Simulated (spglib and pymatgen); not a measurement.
Simulated powder pattern, Cu Kα, λ = 1.54184 Å (kinematic, ideal powder, no thermal factors, no anomalous dispersion; the 14 strongest lines at most, above 1 %, up to 2θ = 90°):

| 2θ (°) | I/Imax (%) |
|---|---|
| 22.69 | 6.9 |
| 28.99 | 100 |
| 36.07 | 16 |
| 39.83 | 40 |
| 43.03 | 5.0 |
| 50.01 | 22 |
| 54.81 | 28 |
| 60.57 | 12 |
| 65.76 | 19 |
| 72.32 | 6.6 |
| 74.97 | 6.5 |
| 83.57 | 8.2 |
| 88.44 | 8.7 |
| 89.93 | 5.4 |

Q: Pick the candidate that matches the pattern.
A) Ba2H6Ru, Fm-3m (No. 225), a = b = c = 8.0673 Å, α = β = γ = 90.00°
B) RbGaH2, Pnma (No. 62), a = 7.4121 Å, b = 4.4840 Å, c = 9.4491 Å, α = β = γ = 90.00°
C) BaGaH5, Pmn2₁ (No. 31), a = 5.0110 Å, b = 8.6655 Å, c = 4.5858 Å, α = β = γ = 90.00°
D) Ba(GaH)2, P-3m1 (No. 164), a = b = 4.5262 Å, c = 4.9803 Å, α = β = 90.00°, γ = 120.00°

A: D, Ba(GaH)2, P-3m1 (No. 164), a = b = 4.5262 Å, c = 4.9803 Å, α = β = 90.00°, γ = 120.00°

Other candidates: RbGaH2, DFT-relaxed, Materials Project mp-974682; Ba2H6Ru, DFT-relaxed, Materials Project mp-697038; BaGaH5, DFT-relaxed, Materials Project mp-1540000.

Coordinates from mp-1206799 of the Materials Project (computed, not measured). By spglib and pymatgen, symprec 0.01 Å.
